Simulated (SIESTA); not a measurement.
Band structure of ZrTi (P1, 2 atoms in the cell).

```xyz
2
Lattice="3.1119 0.0000 0.0000 0.0000 3.1119 0.0000 0.0000 0.0000 4.1978" Properties=species:S:1:pos:R:3 pbc="T T T"
Zr     1.5627     1.5573     2.1687
Ti    -0.0068    -0.0013    -0.0699
```

Computed with LDA PW92, numerical atomic orbitals DZP, PseudoDojo LDA standard norm-conserving potentials (rewritten from UPF to PSML) run with SIESTA.

Settings: XC.functional = LDA; XC.authors = PW92; potentials = PseudoDojo LDA standard; PAO.BasisSize = DZP; PAO.EnergyShift = 0.01 Ry; MeshCutoff = 350 Ry; kgrid.MonkhorstPack = 8 8 6; OccupationFunction = MP; OccupationMPOrder = 0; ElectronicTemperature = 0.1 eV; MaxSCFIterations = 150; SCF.Mixer.Method = Pulay; SCF.Mixer.Weight = 0.1; SCF.Mixer.History = 8.

The starting cell comes from a database of computed structures (which also holds hypothetical and non-ambient phases and stackings), without a prior relaxation at this level. Its atoms were displaced at random from the sites of space group no. 123. Spin polarisation is off. Values carry the incompleteness of an atom-centred basis.

Levels in eV from the Fermi level, bands 9 to 14:
```
point      9     10     11     12     13     14
-----  -----  -----  -----  -----  -----  -----
Γ      -5.78  -2.80  -2.16   0.64   0.64   1.09
X      -2.33  -1.77  -0.67  -0.50   0.17   0.29
M      -3.20  -2.41  -1.92  -1.92   2.73   2.73
Z      -3.61  -3.23  -1.17  -0.31   0.81   1.45
R      -3.09  -2.57   0.34   0.40   0.70   0.74
A      -2.13  -1.05  -0.89  -0.89  -0.13  -0.13
```

Bands cross the Fermi level along this path, so the cell is metallic at this level.

Higher empty bands are left out: an atom-centred basis made for the valence describes them poorly.
